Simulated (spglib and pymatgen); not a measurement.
Input:

```yaml
crystal:
  lattice:
    - [7.42209, 0.00000, 0.00000]
    - [-3.71104, 6.42772, 0.00000]
    - [0.00000, 0.00000, 12.49737]
  atoms:
    - { symbol: Rb, position: [0.66667, 0.33333, 0.37830] }
    - { symbol: Rb, position: [0.33333, 0.66667, 0.87830] }
    - { symbol: Rb, position: [0.33333, 0.66667, 0.49670] }
    - { symbol: Rb, position: [0.66667, 0.33333, 0.99670] }
    - { symbol: Te, position: [0.00000, 0.00000, 0.93120] }
    - { symbol: Te, position: [0.00000, 0.00000, 0.43120] }
    - { symbol: W, position: [0.83115, 0.16885, 0.67030] }
    - { symbol: W, position: [0.66230, 0.83115, 0.17030] }
    - { symbol: W, position: [0.83115, 0.66230, 0.67030] }
    - { symbol: W, position: [0.16885, 0.83115, 0.17030] }
    - { symbol: W, position: [0.33770, 0.16885, 0.67030] }
    - { symbol: W, position: [0.16885, 0.33770, 0.17030] }
    - { symbol: O, position: [0.80600, 0.61200, 0.81100] }
    - { symbol: O, position: [0.19400, 0.80600, 0.31100] }
    - { symbol: O, position: [0.38800, 0.19400, 0.81100] }
    - { symbol: O, position: [0.19400, 0.38800, 0.31100] }
    - { symbol: O, position: [0.80600, 0.19400, 0.81100] }
    - { symbol: O, position: [0.61200, 0.80600, 0.31100] }
    - { symbol: O, position: [0.86870, 0.73740, 0.50390] }
    - { symbol: O, position: [0.13130, 0.86870, 0.00390] }
    - { symbol: O, position: [0.26260, 0.13130, 0.50390] }
    - { symbol: O, position: [0.13130, 0.26260, 0.00390] }
    - { symbol: O, position: [0.86870, 0.13130, 0.50390] }
    - { symbol: O, position: [0.73740, 0.86870, 0.00390] }
    - { symbol: O, position: [0.45580, 0.54420, 0.13280] }
    - { symbol: O, position: [0.91160, 0.45580, 0.63280] }
    - { symbol: O, position: [0.45580, 0.91160, 0.13280] }
    - { symbol: O, position: [0.54420, 0.45580, 0.63280] }
    - { symbol: O, position: [0.08840, 0.54420, 0.13280] }
    - { symbol: O, position: [0.54420, 0.08840, 0.63280] }
    - { symbol: O, position: [0.12400, 0.87600, 0.68040] }
    - { symbol: O, position: [0.24800, 0.12400, 0.18040] }
    - { symbol: O, position: [0.12400, 0.24800, 0.68040] }
    - { symbol: O, position: [0.87600, 0.12400, 0.18040] }
    - { symbol: O, position: [0.75200, 0.87600, 0.68040] }
    - { symbol: O, position: [0.87600, 0.75200, 0.18040] }
```

**Question.** Find the space group, the conventional cell and the occupied Wyckoff positions.

**Answer.** Hexagonal, point group 6mm, Pearson symbol hP36; the primitive cell holds 36 atoms. Sites, in one of the equivalent choices of origin:

Space group P6₃mc (No. 186); a = b = 7.4221 Å, c = 12.4974 Å, α = β = 90.00°, γ = 120.00°

| atom | site | symmetry | x | y | z |
|---|---|---|---|---|---|
| Rb | 2b | 3m. | 0.6667 | 0.3333 | 0.3783 |
| Rb | 2b | 3m. | 0.3333 | 0.6667 | 0.4967 |
| Te | 2a | 3m. | 0.0000 | 0.0000 | 0.4312 |
| W | 6c | .m. | 0.1688 | 0.3377 | 0.1703 |
| O | 6c | .m. | 0.1940 | 0.3880 | 0.3110 |
| O | 6c | .m. | 0.1313 | 0.2626 | 0.0039 |
| O | 6c | .m. | 0.0884 | 0.5442 | 0.1328 |
| O | 6c | .m. | 0.2480 | 0.1240 | 0.1804 |

Structure: Materials Project mp-567014, relaxed with DFT. Worked out with spglib and pymatgen to 0.01 Å.
